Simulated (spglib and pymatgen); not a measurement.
Simulated powder pattern, Cu Kα1, λ = 1.54056 Å (kinematic, ideal powder, no thermal factors, no anomalous dispersion; the 14 strongest lines at most, above 1 %, up to 2θ = 90°):

| 2θ (°) | I/Imax (%) |
|---|---|
| 22.71 | 7.4 |
| 23.88 | 35 |
| 25.47 | 10 |
| 28.11 | 100 |
| 30.94 | 7.5 |
| 39.14 | 36 |
| 41.20 | 29 |
| 46.37 | 9.0 |
| 47.28 | 19 |
| 48.89 | 16 |
| 49.06 | 7.5 |
| 64.33 | 12 |
| 67.24 | 9.8 |
| 72.33 | 8.1 |

### Question
To which candidate does the pattern belong?
A. KNa(BH4)2, R-3m, hexagonal axes (No. 166), a = b = 4.5988 Å, c = 20.9687 Å, α = β = 90.00°, γ = 120.00°
B. KNa(BH4)2, R3, hexagonal axes (No. 146), a = b = 4.5575 Å, c = 22.2554 Å, α = β = 90.00°, γ = 120.00°
C. KNa(BH4)2, R-3, hexagonal axes (No. 148), a = b = 4.5312 Å, c = 22.2249 Å, α = β = 90.00°, γ = 120.00°
D. KNa(BH4)2, P3m1 (No. 156), a = b = 4.7035 Å, c = 7.2944 Å, α = β = 90.00°, γ = 120.00°

### Answer
A, KNa(BH4)2, R-3m, hexagonal axes (No. 166), a = b = 4.5988 Å, c = 20.9687 Å, α = β = 90.00°, γ = 120.00°

Other candidates: KNa(BH4)2, DFT-relaxed, Materials Project mp-568428; KNa(BH4)2, DFT-relaxed, Materials Project mp-568439; KNa(BH4)2, DFT-relaxed, Materials Project mp-571414.

Coordinates from mp-23758 of the Materials Project (computed, not measured). (spglib and pymatgen; tolerance 0.01 Å.)
